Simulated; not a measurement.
Bond stretch in SH (cation, charge +1), lowest triplet found (which spin is the ground state isn't settled by this scan).

- CASSCF(6,5)/cc-pVTZ

The active space was taken from AVAS on the full valence shells. The lowest solution found at each distance is kept, so the active orbitals can change their character along the curve. Natural occupation numbers of the active orbitals:

| R / Å | occupations |
|---|---|
| 0.98 | 2.00 1.98 1.00 1.00 0.02 |
| 1.06 | 2.00 1.98 1.00 1.00 0.03 |
| 1.13 | 1.99 1.98 1.00 1.00 0.03 |
| 1.18 | 1.99 1.98 1.00 1.00 0.03 |
| 1.25 | 1.99 1.98 1.00 1.00 0.03 |
| 1.29 | 1.99 1.98 1.00 1.00 0.03 |
| 1.33 | 1.99 1.98 1.00 1.00 0.03 |
| 1.38 | 1.99 1.98 1.00 1.00 0.03 |
| 1.42 | 1.99 1.97 1.00 1.00 0.04 |
| 1.47 | 1.99 1.97 1.00 1.00 0.04 |
| 1.54 | 1.99 1.96 1.00 1.00 0.05 |
| 1.62 | 2.00 1.94 1.00 1.00 0.06 |
| 1.71 | 2.00 1.93 1.00 1.00 0.08 |
| 1.83 | 2.00 1.90 1.00 1.00 0.11 |
| 1.99 | 2.00 1.84 1.00 1.00 0.16 |
| 2.16 | 2.00 1.76 1.00 1.00 0.24 |
| 2.41 | 2.00 1.61 1.00 1.00 0.39 |
| 2.67 | 2.00 1.44 1.00 1.00 0.56 |
| 2.98 | 2.00 1.28 1.00 1.00 0.72 |
| 3.43 | 2.00 1.14 1.00 1.00 0.86 |
| 3.95 | 2.00 1.06 1.00 1.00 0.94 |
| 4.58 | 2.00 1.02 1.00 1.00 0.98 |
